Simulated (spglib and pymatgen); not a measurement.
Sr₂FeSbO₆: a form to analyse

```
CELL_PARAMETERS angstrom
      4.90592    -2.83392     0.00000
      4.90592     2.83392     0.00000
     -3.31078     0.00000     4.64084
ATOMIC_POSITIONS crystal
  Sr 0.25020 0.25020 0.74665
  Sr 0.74980 0.74980 0.25335
  Fe 0.00000 0.00000 0.00000
  Sb 0.50000 0.50000 0.50000
  O  0.74835 0.74835 0.80150
  O  0.25165 0.25165 0.19850
  O  0.72015 0.22325 0.71900
  O  0.27985 0.77675 0.28100
  O  0.77675 0.27985 0.28100
  O  0.22325 0.72015 0.71900
```

Give it as an XYZ file.


```xyz
10
Lattice="4.9059 -2.8339 0.0000 4.9059 2.8339 0.0000 -3.3108 0.0000 4.6408" Properties=species:S:1:pos:R:3 pbc="T T T"
Sr    -0.0171     0.0000     3.4651
Sr     6.5181     0.0000     1.1758
Fe     0.0000     0.0000     0.0000
Sb     3.2505     0.0000     2.3204
O      4.6891     0.0000     3.7196
O      1.8120     0.0000     0.9212
O      2.2478    -1.4082     3.3368
O      4.2533     1.4082     1.3041
O      4.2533    -1.4082     1.3041
O      2.2478     1.4082     3.3368
```

Structure: Materials Project mp-1218824, relaxed with DFT. Analysis: spglib and pymatgen, 0.01 Å.
